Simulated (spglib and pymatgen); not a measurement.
# Tb2SiGe structure problem

The cell below is in an arbitrary setting: basis, origin, orientation and order of atoms are not standard.

```
CELL_PARAMETERS angstrom
      3.89553     0.00000     0.00000
      3.89553     2.15018     5.32642
      0.00000    -4.30036     0.00000
ATOMIC_POSITIONS crystal
  Ge 0.11209 0.88566 0.12356
  Si 0.93167 0.56608 0.96377
  Tb 0.49037 0.00738 0.68442
  Tb 0.54929 0.44846 0.40496
```

### Question
Find the space group, the conventional cell and the occupied Wyckoff positions.

### Answer
Orthorhombic, point group mm2, Pearson symbol oS8; the primitive cell holds 4 atoms. Sites, in one of the equivalent choices of origin:

Space group Amm2 (No. 38); a = 3.8955 Å, b = 4.3004 Å, c = 10.6528 Å, α = 90.00°, β = 90.00°, γ = 90.00°

```tsv
atom	site	symmetry	x	y	z
Tb	2b	mm2	0.5000	0.5000	0.3608
Tb	2a	mm2	0.0000	0.0000	0.1402
Si	2a	mm2	0.0000	0.0000	0.4196
Ge	2b	mm2	0.5000	0.5000	0.0794
```

Coordinates from mp-1217674 of the Materials Project (computed, not measured). By spglib and pymatgen, symprec 0.01 Å.
